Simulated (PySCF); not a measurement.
SMILES OCC[CH2], doublet at its PBE0/def2-SVP optimised geometry (Å):

```
11

C      1.5742     0.4075     1.3416
C      0.0933     0.4729     1.2696
C     -0.5011    -0.1585     0.0000
O     -1.9010    -0.1585     0.0000
H      2.0773    -0.5054     1.6718
H      2.1997     1.2127     0.9480
H     -0.3667    -0.0459     2.1287
H     -0.2444     1.5247     1.3170
H     -0.0834     0.3486    -0.8933
H     -0.1876    -1.2127    -0.0632
H     -2.1997     0.7567     0.0000
```

Method: PySCF with unrestricted PBE0/def2-TZVP. Cells within 0.4 Å of a nucleus heavier than hydrogen are left out (blank, or x).

Map of the log10 of the electron density (e/bohr³), floored at −4 on the plane z = 0.0 Å:

```
|000000000000000000000000000|
|000000000000000000000000000|
|000000000000000000000000000|
|000000000000000000000000000|
|000000000000000000000000000|
|000000000000000000000000000|
|000000000011111101111100000|
|000001222122322222233210000|
|000023343333333333444321000|
|000134555444554444454421000|
|000246787656665545555431000|
|001346898777776555555431000|
|001357999888887655554321000|
|0013579xx99xx87655544321000|
|0013579xx99xx87544443210000|
|001356899888987544333210000|
|000245677678997543322100000|
|000134555567887532211000000|
|000012333356665431100000000|
|000000111234554321000000000|
|000000000123332210000000000|
|000000000001111000000000000|
|000000000000000000000000000|
|000000000000000000000000000|
|000000000000000000000000000|
|000000000000000000000000000|
|000000000000000000000000000|
```
Scale: ten equal steps from -4.00 (start of '0') to -0.309 (end of '9'), in the order '0123456789'; x runs from -4.50 to 4.50, y from -4.50 (bottom) to 4.50 (top).
